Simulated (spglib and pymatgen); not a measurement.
Space group P2₁/c (No. 14); a = 7.4291 Å, b = 10.1876 Å, c = 6.8450 Å, α = γ = 90.00°, β = 94.12°

```
atom  site  symmetry       x       y       z
----  ----  --------  ------  ------  ------
K       4e         1  0.2427  0.1153  0.4981
Cr      2b        -1  0.5000  0.5000  0.5000
Cr      2a        -1  0.0000  0.0000  0.0000
Cu      4e         1  0.7450  0.2672  0.1812
F       4e         1  0.0268  0.1650  0.1352
F       4e         1  0.5120  0.1805  0.0992
F       4e         1  0.2441  0.6695  0.0800
F       4e         1  0.2450  0.4774  0.4133
F       4e         1  0.0771  0.9106  0.2444
F       4e         1  0.5540  0.4417  0.2434
```

Task: List all atoms of the conventional cell.

Result: 36 atoms, in fractional coordinates:

```
atom       x       y       z
----  ------  ------  ------
K     0.2427  0.1153  0.4981
K     0.2427  0.3847  0.9981
K     0.7573  0.6153  0.0019
K     0.7573  0.8847  0.5019
Cr    0.5000  0.0000  0.0000
Cr    0.5000  0.5000  0.5000
Cr    0.0000  0.0000  0.0000
Cr    0.0000  0.5000  0.5000
Cu    0.2550  0.7328  0.8188
Cu    0.2550  0.7672  0.3188
Cu    0.7450  0.2328  0.6812
Cu    0.7450  0.2672  0.1812
F     0.0268  0.1650  0.1352
F     0.0268  0.3350  0.6352
F     0.9732  0.6650  0.3648
F     0.9732  0.8350  0.8648
F     0.4880  0.6805  0.4008
F     0.4880  0.8195  0.9008
F     0.5120  0.1805  0.0992
F     0.5120  0.3195  0.5992
F     0.2441  0.6695  0.0800
F     0.2441  0.8305  0.5800
F     0.7559  0.1695  0.4200
F     0.7559  0.3305  0.9200
F     0.2450  0.0226  0.9133
F     0.2450  0.4774  0.4133
F     0.7550  0.5226  0.5867
F     0.7550  0.9774  0.0867
F     0.0771  0.5894  0.7444
F     0.0771  0.9106  0.2444
F     0.9229  0.0894  0.7556
F     0.9229  0.4106  0.2556
F     0.4460  0.5583  0.7566
F     0.4460  0.9417  0.2566
F     0.5540  0.0583  0.7434
F     0.5540  0.4417  0.2434
```

Structure: Materials Project mp-541136, relaxed with DFT. (spglib and pymatgen; tolerance 0.01 Å.)
